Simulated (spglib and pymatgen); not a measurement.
Space group P6/mmm (No. 191); a = b = 4.239 Å, c = 4.416 Å, α = β = 90.00°, γ = 120.00°

```json
[
 {"atom": "Ca", "site": "1a", "symmetry": "6/mmm", "x": "0.0000", "y": "0.0000", "z": "0.0000"},
 {"atom": "Ga", "site": "2d", "symmetry": "-6m2", "x": "0.3333", "y": "0.6667", "z": "0.5000"}
]
```

### Question
Describe the stacking of atomic layers parallel to (110) and the surface mesh of an ideal cut.

### Answer
Surface mesh 4.416 Å × 7.342 Å, angle 90.0°, area 32.42 Å². The stacking repeats (up to a lateral shift) every 2.119 Å. Layers (atoms within 0.1 Å grouped), per mesh:

```tsv
layer	height (Å)	atoms	gap to next (Å)
1	0.00	Ca Ga2	2.12
```

Coordinates from mp-992 of the Materials Project (computed, not measured). Analysis: spglib and pymatgen, 0.01 Å.
